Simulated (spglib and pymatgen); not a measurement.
Space group C2/m (No. 12); a = 11.2207 Å, b = 5.7367 Å, c = 7.4343 Å, α = γ = 90.00°, β = 112.68°

```csv
atom,site,symmetry,x,y,z
Na,2c,2/m,0.5000,0.5000,0.5000
Cr,4i,m,0.1117,0.5000,0.3157
In,2a,2/m,0.0000,0.0000,0.0000
H,4i,m,0.2722,0.0000,0.2024
H,4i,m,0.2570,0.5000,0.0352
O,4i,m,0.2063,0.0000,0.0664
O,4i,m,0.2577,0.0000,0.7327
O,4i,m,0.3489,0.0000,0.4490
O,8j,1,0.0227,0.2552,0.2232
```

Problem. How many optical modes are there at Γ, of which symmetry, and which show in IR and Raman spectra?

Solution. Point group 2/m, 18 atoms in the primitive cell, 54 modes. Γ = 15Ag + 9Bg + 11Au + 19Bu. Acoustic: Au + 2Bu. IR active: 10Au + 17Bu. Raman active: 15Ag + 9Bg. Silent: none. (Labels as in phonopy's character tables, standard setting.)

Problem. State what symmetry allows for the dielectric, piezoelectric and elastic tensors.

Solution. 
| Quantity | Result |
|---|---|
| Point group | 2/m |
| Centre of inversion | yes |
| Chiral (Sohncke) group | no |
| Spontaneous polarisation | forbidden |
| Dielectric tensor | 4 independent; non-zero ε11, ε22, ε33, ε13 |
| Piezoelectric tensor | all zero |
| Elastic tensor | 13 independent; non-zero C11, C12, C13, C15, C22, C23, C25, C33, C35, C44, C46, C55, C66 |

(Cartesian frame: b along y, a along x; Voigt indices.)

The structure is the DFT-relaxed one (GGA, GGA+U or r2SCAN) of Materials Project entry mp-1105721. Analysis: spglib and pymatgen, 0.01 Å.
